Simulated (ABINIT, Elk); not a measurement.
An ABINIT input for a self-consistent single point of BiSb (P1, 2 atoms in the cell) (DFT, LDA (PW92), plane waves, norm-conserving pseudopotentials (PseudoDojo nc-sr-04 LDA standard)):

```
# BiSb, PseudoDojo nc-sr-04 LDA standard
pp_dirpath "./"
pseudos "Sb.upf, Bi.upf"
acell 3*1.0 Angstrom
rprim
         2.1817690000    1.2596450000    3.8956470000
        -2.1817690000    1.2596450000    3.8956470000
         0.0000000000   -2.5192900000    3.8956470000
natom 2
ntypat 2
znucl 51 83
typat 1 2
xcart
        -0.1080979269    0.0001007716    9.0584973257
         0.1080979269   -0.0001007716    2.6282917441
      Angstrom
ecut 42
ixc 7
occopt 7
tsmear 0.272 eV
nband 21
kptopt 1
ngkpt 6 6 6
nshiftk 1
shiftk 0 0 0
nstep 100
tolvrs 1.0e-11
prtwf 0
prtden 0
enunit 1
```

Translate this input to Elk.

This is the input that was run; spellings and numerical settings could be chosen otherwise.

```
tasks
  0

xctype
  3

rgkmax
  8.0

gmaxvr
  14.0

nxlo
  2

lorbcnd
  .true.

rmtscf
  0.91

lmaxi
  2

stype
  0

swidth
  0.00999582

avec
    4.1229460090    2.3803839882    7.3617059082
   -4.1229460090    2.3803839882    7.3617059082
    0.0000000000   -4.7607679763    7.3617059082

atoms
  2   : nspecies
  'Sb.in'   : spfname
  1   : natoms; atposl, bfcmt below
  0.7503360000  0.7998820000  0.7750690000    0.0 0.0 0.0
  'Bi.in'   : spfname
  1   : natoms; atposl, bfcmt below
  0.2496510000  0.2001050000  0.2249180000    0.0 0.0 0.0

ngridk
  6 6 6
```

Basis, cutoffs, solver keys and any potentials are the target program's own. This input uses DFT, LDA (PW92), all-electron FP-LAPW, Elk's shipped species files, APW+lo basis with extra local orbitals. LDA parametrisations can differ slightly between programs.

The starting cell comes from a database of computed structures (which also holds hypothetical and non-ambient phases and stackings), without a prior relaxation at this level. Its atoms were displaced at random from the sites of space group no. 160. For this run, on top of that: lattice scaled by 0.98.
